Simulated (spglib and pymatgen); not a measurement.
Space group Pm-3m (No. 221); a = b = c = 5.1524 Å, α = β = γ = 90.00°

```csv
atom,site,symmetry,x,y,z
Ba,1a,m-3m,0.0000,0.0000,0.0000
Bi,3c,4/mm.m,0.0000,0.5000,0.5000
```

**Question.** Expand the sites to the full conventional cell.

**Answer.** 4 atoms, in fractional coordinates:

```json
[
 {"atom": "Ba", "x": "0.0000", "y": "0.0000", "z": "0.0000"},
 {"atom": "Bi", "x": "0.0000", "y": "0.5000", "z": "0.5000"},
 {"atom": "Bi", "x": "0.5000", "y": "0.0000", "z": "0.5000"},
 {"atom": "Bi", "x": "0.5000", "y": "0.5000", "z": "0.0000"}
]
```

Coordinates from mp-23201 of the Materials Project (computed, not measured). Analysis: spglib and pymatgen, 0.01 Å.
